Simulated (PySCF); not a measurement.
Gas-phase reaction: CH3SiH + 2 CH3 → SiH4 + C3H6 (propylene)

Computed with PySCF and rigid-rotor harmonic-oscillator thermochemistry at 1 bar. † marks an energy on the PBE0/def2-TZVP geometry and frequencies. MP2 and CCSD(T) freeze the core. Open shells (unrestricted): CH3 (multiplicity 2); the rest are closed-shell singlets. CH3SiH: computed as isolated molecules; such fragments, hydroxides, amides, oligomers or adducts are transient or little studied in the gas. MP2 isn't extrapolated to the basis-set limit. CCSD(T) isn't extrapolated to the basis-set limit.

PBE0/def2-QZVP† gives ΔH°(298 K) = -436 kJ.

Problem. What do MP2/def2-SVP†, CCSD(T)/def2-TZVPP†, PBE0/def2-SVP† give?

Solution. MP2/def2-SVP†: -466 kJ; CCSD(T)/def2-TZVPP†: -442 kJ; PBE0/def2-SVP†: -452 kJ. For scale, ΔH°(298 K) is -436 kJ at this level, -448 kJ at ωB97M-V/def2-TZVP†, and runs from -643 to -326 kJ over the 20 levels computed.
